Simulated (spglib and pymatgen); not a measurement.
```yaml
crystal:
  lattice:
    - [3.57450, 0.00000, 0.00000]
    - [-1.78725, 3.09561, 0.00000]
    - [0.00000, 0.00000, 14.80996]
  atoms:
    - { symbol: Na, position: [0.00000, 0.00000, 0.00000] }
    - { symbol: Na, position: [0.00000, 0.00000, 0.50000] }
    - { symbol: Nb, position: [0.00000, 0.00000, 0.25000] }
    - { symbol: Nb, position: [0.00000, 0.00000, 0.75000] }
    - { symbol: Se, position: [0.33333, 0.66667, 0.13883] }
    - { symbol: Se, position: [0.66667, 0.33333, 0.86117] }
    - { symbol: Se, position: [0.66667, 0.33333, 0.63883] }
    - { symbol: Se, position: [0.33333, 0.66667, 0.36117] }
```

### Question
Give the reciprocal lattice vectors (with 2π) and the volume of the Brillouin zone.

### Answer
rows in 1/Å:
```
1.7578  1.0149  0.0000
0.0000  2.0297  0.0000
0.0000  0.0000  0.4243
```

Zone volume 1.514 Å⁻³.

### Question
Reduce the Γ-centred 18×18×4 Monkhorst–Pack mesh by symmetry and time reversal: how many points are left?

### Answer
111 of 1296.

Structure: Materials Project mp-7939, relaxed with DFT. (spglib and pymatgen; tolerance 0.01 Å.)
